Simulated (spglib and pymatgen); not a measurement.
An unreduced description of a crystal follows.

```yaml
crystal:
  lattice:
    - [-2.51436, 2.25050, -6.93951]
    - [1.36722, -1.65030, -4.01268]
    - [-10.29885, -2.23274, -2.59081]
  atoms:
    - { symbol: Sr, position: [0.52592, 0.09674, 0.41353] }
    - { symbol: Sr, position: [0.74132, 0.88134, 0.91353] }
    - { symbol: Sr, position: [0.09808, 0.02458, 0.05677] }
    - { symbol: Sr, position: [0.88268, 0.23998, 0.55677] }
    - { symbol: Zn, position: [0.42475, 0.69791, 0.21133] }
    - { symbol: Zn, position: [0.19925, 0.42341, 0.25897] }
    - { symbol: Zn, position: [0.24689, 0.87577, 0.71133] }
    - { symbol: Zn, position: [0.37711, 0.24555, 0.75897] }
```

### Question
Reduce this cell to its standard setting and name the space group.

### Answer
Orthorhombic, point group mmm, Pearson symbol oP8; the primitive cell holds 8 atoms. Sites, in one of the equivalent choices of origin:

Space group Pnma (No. 62); a = 8.883 Å, b = 4.549 Å, c = 6.233 Å, α = 90.00°, β = 90.00°, γ = 90.00°

```tsv
atom	site	symmetry	x	y	z
Sr	4c	.m.	0.1784	0.2500	0.1077
Zn	4c	.m.	0.0238	0.2500	0.5889
```

The structure is the DFT-relaxed one (GGA, GGA+U or r2SCAN) of Materials Project entry mp-12724. Worked out with spglib and pymatgen to 0.01 Å.
